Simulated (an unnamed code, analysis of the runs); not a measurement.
**meta diethynylbenzene with thiolate ends, between Au (111) faces with pyramids**

Where do the molecule's levels lie against the Fermi level, and what passes?

Method: DFT PBE, plane waves, PAW; relaxation of a junction, electrodes held but for their tips, in the first sound run; inputs show where later runs differ, in the unnamed code.

Report form: the programs' logs are mostly left out.

## Step 1: Starting point

The cell holds 105 atoms: 89 Au, 2 S, 10 C and 4 H. Cell: a = 8.825 Å, b = 8.825 Å, c = 39.389 Å, α = 90.0°, β = 90.0°, γ = 60.0°. Electrodes: Au (111) 3x3 face with a four-atom pyramid; the apex atoms were set 10.904 Å apart; the free molecule is SC#Cc1cccc(C#CS)c1. Regions: lower lead, 49 atoms (49 Au); bridge, 16 atoms (2 S, 10 C and 4 H); upper lead, 40 atoms (40 Au). The structure is stacked along c, and the current runs across the ab planes.

## Step 2: Relaxation of the scattering region

The bridge and the electrodes' tips relax, while 81 atoms stay at the lead's spacing, so that the ends still repeat as a lead.

input.yaml

```yaml
crystal:
  lattice:
    - [8.8246926292, 0.0, 0.0]
    - [4.4123463146, 7.6424079975, 0.0]
    - [0.0, 0.0, 39.3893581231]
  atoms:
    - { symbol: Au, position: [0.5, 0.5, 0.0] }
    - { symbol: Au, position: [0.5, 0.833333333, 0.0] }
    - { symbol: Au, position: [0.5, 0.166666667, 0.0] }
    - { symbol: Au, position: [0.833333333, 0.5, 0.0] }
    - { symbol: Au, position: [0.833333333, 0.833333333, 0.0] }
    - { symbol: Au, position: [0.833333333, 0.166666667, 0.0] }
    - { symbol: Au, position: [0.166666667, 0.5, 0.0] }
    - { symbol: Au, position: [0.166666667, 0.833333333, 0.0] }
    - { symbol: Au, position: [0.166666667, 0.166666667, 0.0] }
    - { symbol: Au, position: [0.611111111, 0.611111111, 0.060975279] }
    - { symbol: Au, position: [0.611111111, 0.944444444, 0.060975279] }
    - { symbol: Au, position: [0.611111111, 0.277777778, 0.060975279] }
    - { symbol: Au, position: [0.944444444, 0.611111111, 0.060975279] }
    - { symbol: Au, position: [0.944444444, 0.944444444, 0.060975279] }
    - { symbol: Au, position: [0.944444444, 0.277777778, 0.060975279] }
    - { symbol: Au, position: [0.277777778, 0.611111111, 0.060975279] }
    - { symbol: Au, position: [0.277777778, 0.944444444, 0.060975279] }
    - { symbol: Au, position: [0.277777778, 0.277777778, 0.060975279] }
    - { symbol: Au, position: [0.722222222, 0.722222222, 0.121950559] }
    - { symbol: Au, position: [0.722222222, 0.055555556, 0.121950559] }
    - { symbol: Au, position: [0.722222222, 0.388888889, 0.121950559] }
    - { symbol: Au, position: [0.055555556, 0.722222222, 0.121950559] }
    - { symbol: Au, position: [0.055555556, 0.055555556, 0.121950559] }
    - { symbol: Au, position: [0.055555556, 0.388888889, 0.121950559] }
    - { symbol: Au, position: [0.388888889, 0.722222222, 0.121950559] }
    - { symbol: Au, position: [0.388888889, 0.055555556, 0.121950559] }
    - { symbol: Au, position: [0.388888889, 0.388888889, 0.121950559] }
    - { symbol: Au, position: [0.833333333, 0.833333333, 0.182925838] }
    - { symbol: Au, position: [0.833333333, 0.166666667, 0.182925838] }
    - { symbol: Au, position: [0.833333333, 0.5, 0.182925838] }
[... 69 atom lines left out ...]
    - { symbol: Au, position: [0.055555556, 0.722222222, 0.939024721] }
    - { symbol: Au, position: [0.055555556, 0.055555556, 0.939024721] }
    - { symbol: Au, position: [0.055555556, 0.388888889, 0.939024721] }
    - { symbol: Au, position: [0.388888889, 0.722222222, 0.939024721] }
    - { symbol: Au, position: [0.388888889, 0.055555556, 0.939024721] }
    - { symbol: Au, position: [0.388888889, 0.388888889, 0.939024721] }
kpoints:
  mp_grid: { grid: [2, 2, 1] }
scf:
  occupations: { method: fermi_dirac, width: 0.1 }
hamiltonian:
  xc: pbe
relax:
  constraints:
    - { sites: [0, 1, 2, 3, 4, 5, 6, 7, 8, 9, 10, 11, 12, 13, 14, 15, 16, 17, 18, 19, 20, 21, 22, 23, 24, 25, 26, 27, 28, 29, 30, 31, 32, 33, 34, 35, 36, 37, 38, 39, 40, 41, 42, 43, 44, 69, 70, 71, 72, 73, 74, 75, 76, 77, 78, 79, 80, 81, 82, 83, 84, 85, 86, 87, 88, 89, 90, 91, 92, 93, 94, 95, 96, 97, 98, 99, 100, 101, 102, 103, 104] }
  f_tol: 0.05
  max_steps: 35
```

Command:

```bash
> dft run input.yaml --threads 16 --pin off --max-ram 61440MiB --backend cuda --events-out ev --progress --plain --runs-dir out
```

It took 30 s on 1 × NVIDIA GB200 with 16 threads of Arm Neoverse V2, shared host; peak memory 2 GiB; 78 s of CPU time.

This run has no spin polarisation although its electron count is odd.

Relaxation path:

```
step  energy less that of the first step (eV)  largest force component (eV/Å)
   1                                   0.0000                          2.6011
   2                                  -0.7947                          0.7903
   3                                  -1.0071                          0.2094
   4                                  -1.0626                          0.2121
   5                                  -1.0930                          0.1602
   6                                  -1.1143                          0.3270
   7                                  -1.1335                          0.3523
   8                                  -1.1561                          0.3056
   9                                  -1.1672                          0.2571
  10                                  -1.1744                          0.2495
  11                                  -1.1771                          0.0453
  12                                  -1.1771                          0.0453
  13                                  -1.1775                          0.0966
  14                                  -1.1781                          0.0467
  15                                  -1.1781                          0.0461
```

The atoms that moved most (Å):

```
atom      dx      dy      dz  length
 S50  -0.803   0.562   0.610   1.155
 S61  -0.803  -0.563  -0.610   1.155
 C51  -0.327   0.368   0.185   0.526
 C60  -0.327  -0.368  -0.184   0.526
Au49   0.015  -0.153  -0.338   0.372
Au66   0.015   0.153   0.338   0.372
Au46  -0.065  -0.002  -0.224   0.233
Au68  -0.065   0.002   0.224   0.233
```

This step gave:

| Property | Result |
| --- | --- |
| energy at zero smearing | -1174650.2292 eV |

The largest force component on a free atom ends at 0.046 eV/Å, under the limit of 0.05. The apex atoms end 11.58 Å apart, and their nearest bridge atoms lie at 2.31 Å (Au–S) and 2.31 Å (Au–S).

## Step 3: Transmission

This step: DFT PBE, plane waves, PAW; transmission of a junction between electrodes (unnamed code).

The cell is now read as a scatterer between two semi-infinite leads, named by two sites one period apart. The scattering states in its self-consistent potential are matched to the leads' states at each energy. A mesh across the current samples the surface zone of the faces.

input.yaml

```yaml
crystal:
  lattice:
    - [8.8246926292, 0.0, 0.0]
    - [4.4123463146, 7.6424079975, 0.0]
    - [0.0, 0.0, 39.3893581231]
  atoms:
    - { symbol: Au, position: [0.5, 0.5, 0.0] }
    - { symbol: Au, position: [0.5, 0.833333333, 0.0] }
    - { symbol: Au, position: [0.5, 0.166666667, 0.0] }
    - { symbol: Au, position: [0.833333333, 0.5, 0.0] }
    - { symbol: Au, position: [0.8333333335, 0.833333333, 0.0] }
    - { symbol: Au, position: [0.833333333, 0.166666667, 0.0] }
    - { symbol: Au, position: [0.166666667, 0.5, 0.0] }
    - { symbol: Au, position: [0.166666667, 0.833333333, 0.0] }
    - { symbol: Au, position: [0.1666666665, 0.166666667, 0.0] }
    - { symbol: Au, position: [0.611111111, 0.611111111, 0.060975279] }
    - { symbol: Au, position: [0.6111111115, 0.944444444, 0.060975279] }
    - { symbol: Au, position: [0.611111111, 0.277777778, 0.060975279] }
    - { symbol: Au, position: [0.9444444445, 0.611111111, 0.060975279] }
    - { symbol: Au, position: [0.9444444445, 0.944444444, 0.060975279] }
    - { symbol: Au, position: [0.944444444, 0.277777778, 0.060975279] }
    - { symbol: Au, position: [0.277777778, 0.611111111, 0.060975279] }
    - { symbol: Au, position: [0.277777778, 0.944444444, 0.060975279] }
    - { symbol: Au, position: [0.277777778, 0.277777778, 0.060975279] }
    - { symbol: Au, position: [0.722222222, 0.722222222, 0.121950559] }
    - { symbol: Au, position: [0.722222222, 0.055555556, 0.121950559] }
    - { symbol: Au, position: [0.722222222, 0.388888889, 0.121950559] }
    - { symbol: Au, position: [0.055555556, 0.722222222, 0.121950559] }
    - { symbol: Au, position: [0.0555555555, 0.055555556, 0.121950559] }
    - { symbol: Au, position: [0.0555555555, 0.388888889, 0.121950559] }
    - { symbol: Au, position: [0.388888889, 0.722222222, 0.121950559] }
    - { symbol: Au, position: [0.3888888885, 0.055555556, 0.121950559] }
    - { symbol: Au, position: [0.388888889, 0.388888889, 0.121950559] }
    - { symbol: Au, position: [0.8333333335, 0.833333333, 0.182925838] }
    - { symbol: Au, position: [0.833333333, 0.166666667, 0.182925838] }
    - { symbol: Au, position: [0.833333333, 0.5, 0.182925838] }
[... 69 atom lines left out ...]
    - { symbol: Au, position: [0.055555556, 0.722222222, 0.939024721] }
    - { symbol: Au, position: [0.0555555555, 0.055555556, 0.939024721] }
    - { symbol: Au, position: [0.0555555555, 0.388888889, 0.939024721] }
    - { symbol: Au, position: [0.388888889, 0.722222222, 0.939024721] }
    - { symbol: Au, position: [0.3888888885, 0.055555556, 0.939024721] }
    - { symbol: Au, position: [0.388888889, 0.388888889, 0.939024721] }
kpoints:
  mp_grid: { grid: [4, 4, 1] }
scf:
  occupations: { method: fermi_dirac, width: 0.1 }
hamiltonian:
  xc: pbe
output:
  transmission:
    leads: [[96, 4]]
    e_range: [-1.54, 1.54]
    de: 0.035
    kmesh: [6, 6]
  dos: { projected: true, e_range: [-5, 4] }
  write_potential: true
  write_density: true
  volumetric_format: npy
  elf: true
```

Run time: 9.1 min. Hardware: 1 × NVIDIA GB200 with 16 threads; peak memory 38 GiB; 1.5 h of CPU time.

This step gave:

* energy at zero smearing: -1174652.9838 eV
* transmission at the energy nearest the Fermi level, one spin: 0.006460
* step of the lead's Hamiltonian: 14.2 meV
* conductance of the junction: 0.007193 G₀
* conductance of the bulk lead, a 3×3 cell, mean over the mesh: 7.226 G₀
* channels of the bulk lead, one spin, mean over the mesh: 7.194

Table of transmission, one spin by energy, zero at the Fermi level:

energy (eV), log10 transmission, one spin and a bar from the least value:
```
   -1.505       -2.7 ######
   -1.400       -2.4 #########
   -1.295       -2.2 ###########
   -1.190       -2.1 ############
   -1.085       -1.9 #############
   -1.015       -1.8 ##############
   -0.910       -1.7 ###############
   -0.805       -1.5 #################
   -0.700       -1.2 ###################
   -0.595       -0.9 ######################
   -0.490       -0.6 #########################
   -0.385       -0.2 #############################
   -0.350       -0.1 ##############################
   -0.315       -0.3 ############################
   -0.210       -1.2 ####################
   -0.105       -1.8 ##############
    0.000       -2.2 ###########
    0.105       -2.5 ########
    0.210       -2.8 #####
    0.315       -3.0 ###
    0.385       -3.1 ##
    0.490       -3.3 #
    0.595       -3.3 
    0.700       -3.3 
    0.805       -3.3 
    0.910       -3.3 
    1.015       -3.3 
    1.085       -3.3 #
    1.190       -3.2 #
    1.295       -3.1 ##
    1.400       -3.1 ##
    1.505       -3.1 ###
```

Table of open channels of the lead, one spin by energy, zero at the Fermi level:

```
energy (eV)  open channels of the lead, one spin
     -1.505                                 4.69
     -1.400                                 5.19
     -1.295                                 5.19
     -1.190                                 5.53
     -1.085                                 5.86
     -1.015                                 6.03
     -0.910                                 6.03
     -0.805                                 6.03
     -0.700                                 6.08
     -0.595                                 6.08
     -0.490                                 6.42
     -0.385                                 6.75
     -0.315                                 7.42
     -0.210                                 7.25
     -0.105                                 7.14
      0.000                                 7.19
      0.105                                 7.25
      0.210                                 7.19
      0.315                                 7.25
      0.385                                 7.25
      0.490                                 7.25
      0.595                                 7.75
      0.700                                 7.81
      0.805                                 7.92
      0.910                                 7.92
      1.015                                 7.92
      1.085                                 7.92
      1.190                                 7.83
      1.295                                  7.5
      1.400                                  7.5
      1.505                                 7.83
```

The planar mean of the electrostatic potential energy, less the Fermi level oscillates, so the rows of the table below give means over windows of 2.48 Å about each position, cut where the curve ends. Its first 14 maxima inside the range that stand out by 2 % of the span (Å: eV): 1.2: 0.877, 3.6: 0.866, 6.1: 0.599, 8.5: 0.897, 10.9: 1.85, 13.1: 3.71, 14.9: 4.40, 19.1: 3.50, 20.4: 3.34, 24.4: 4.36, 26.4: 3.77, 28.6: 1.82, 31.1: 0.765, 33.4: 0.897. Its first 14 minima: 2.5: -16.1, 4.8: -16.2, 7.3: -16.1, 9.5: -15.8, 11.8: -1.83, 14.0: 2.82, 18.5: 2.49, 19.8: 1.94, 20.7: 2.60, 25.5: 2.79, 27.7: -1.71, 29.8: -16.1, 32.2: -16.2, 34.7: -15.8.

Planar mean of the electrostatic potential energy, less the Fermi level against z; means over each step:

```
z (Å)  planar mean of the electrostatic potential energy, less the Fermi level (eV)
 1.24                                                                         -8.15
 3.72                                                                         -8.07
 6.20                                                                         -8.02
 8.68                                                                         -7.96
11.16                                                                         -2.04
13.64                                                                          3.14
16.12                                                                          3.67
18.60                                                                          3.04
21.08                                                                          3.19
23.56                                                                          3.73
26.04                                                                          2.60
28.52                                                                         -3.68
31.00                                                                         -8.00
33.48                                                                         -8.11
35.96                                                                         -8.05
38.44                                                                         -6.51
```

By hand: the program gives 8.2642 × 10^11 S/m² over the cell's cross-section of 67.44 Å² = 6.744 × 10^-19 m², so one cell conducts 5.574 × 10^-7 S. Divided by G0 = 2e²/h = 7.748 × 10^-5 S this is 0.00719 G0, a resistance of 1794 kΩ.

The conductance is 0.00719 G₀. The value hangs on where a semilocal functional puts the molecule's levels, which is known only roughly. The lead's Hamiltonian steps by 14.2 meV, which the program lets pass, though it counts in the error estimate. The largest term of the program's error estimate is 36 %, from band edges of the leads and from resonances.

## Step 4: Conductance and thermopower from T(E)

This step: Landauer integrals over the computed T(E), interpolated linearly between its energies (analysis of the runs above).

Conductance and thermopower are moments of T(E) over the thermal window; sliding the window along E stands for a gate that leaves T(E) rigid.

This step gave:

| Property | Result |
| --- | --- |
| conductance at 300 K, interpolated from T(E) | 0.007193 G₀ |
| thermopower at 300 K | 61.52 μV/K |
| Lorenz number over L0 | 1.246 |

T(E) held rigid; rough near sharp steps of T(E). Conductance at 300 K against shift of the leads' level:

```
shift of the leads' level (eV)  conductance at 300 K (G₀)
                        -1.200                    0.00842
                        -1.150                    0.00975
                        -1.100                     0.0114
                        -1.050                     0.0134
                        -1.000                     0.0159
                        -0.950                     0.0190
                        -0.900                     0.0226
                        -0.850                     0.0269
                        -0.800                     0.0333
                        -0.750                     0.0444
                        -0.700                     0.0630
                        -0.650                     0.0899
                        -0.600                      0.125
                        -0.550                      0.171
                        -0.500                      0.241
                        -0.450                      0.364
                        -0.400                      0.536
                        -0.350                      0.597
                        -0.300                      0.415
                        -0.250                      0.199
                        -0.200                     0.0832
                        -0.150                     0.0367
                        -0.100                     0.0186
                        -0.050                     0.0110
                         0.000                    0.00719
                         0.050                    0.00504
                         0.100                    0.00365
                         0.150                    0.00265
                         0.200                    0.00192
```

T(E) held rigid; rough near sharp steps of T(E). Table of thermopower at 300 K by shift of the leads' level:

```
shift of the leads' level (eV)  thermopower at 300 K (μV/K)
                        -1.200                        -21.7
                        -1.150                        -22.1
                        -1.100                        -23.3
                        -1.050                        -24.9
                        -1.000                        -25.8
                        -0.950                        -25.8
                        -0.900                        -25.9
                        -0.850                        -29.1
                        -0.800                        -38.4
                        -0.750                        -49.0
                        -0.700                        -53.1
                        -0.650                        -50.7
                        -0.600                        -47.6
                        -0.550                        -49.7
                        -0.500                        -57.4
                        -0.450                        -58.5
                        -0.400                        -34.7
                        -0.350                         15.4
                        -0.300                         73.7
                        -0.250                          119
                        -0.200                          138
                        -0.150                          129
                        -0.100                          104
                        -0.050                         78.4
                         0.000                         61.5
                         0.050                         51.9
                         0.100                         48.0
                         0.150                         47.9
                         0.200                         46.9
```

The two levels move by half the bias each and T(E) is held rigid. Table of current from the zero-bias T(E) by bias:

```
bias (V)  current from the zero-bias T(E) (μA)
   0.000                                     0
   0.100                                0.0578
   0.200                                 0.130
   0.300                                 0.244
   0.400                                 0.471
   0.500                                 0.992
   0.600                                  2.16
   0.700                                  4.18
   0.800                                  6.45
   0.900                                  8.20
   1.000                                  9.35
   1.100                                  10.1
   1.200                                  10.7
   1.300                                  11.1
   1.400                                  11.4
   1.500                                  11.6
   1.600                                  11.8
   1.700                                  11.9
   1.800                                  12.0
   1.900                                  12.1
   2.000                                  12.1
```

By hand, Mott's formula: S = −(π²k²T/3e) d ln T/dE, and π²k²T/3e = 7.33 μV/K × eV at 300 K. The computed T is 0.0114 at -0.070 eV and 0.00414 at +0.070 eV, so d ln T/dE ≈ -7.21 per eV and S ≈ 52.9 μV/K, against 61.5 from the integrals.

The thermopower is 61.5 μV/K. The Lorenz ratio is 1.25, where the Wiedemann-Franz law gives 1. These values rest on a semilocal level alignment and on the mesh across the current. Moving the level by up to 0.1 eV either way gives 48 to 104 μV/K.

[end of part 1 of 2]

[Logs are printed without paths, hosts, clocks, repeated set-up lines and the standing remarks that a program may print on its own settings, such as how far it seeks lower states.]

[Hosts, paths, dates, database ids (printed as entryN), source tags and the programs' standing remarks are cut or masked in the printed files.]
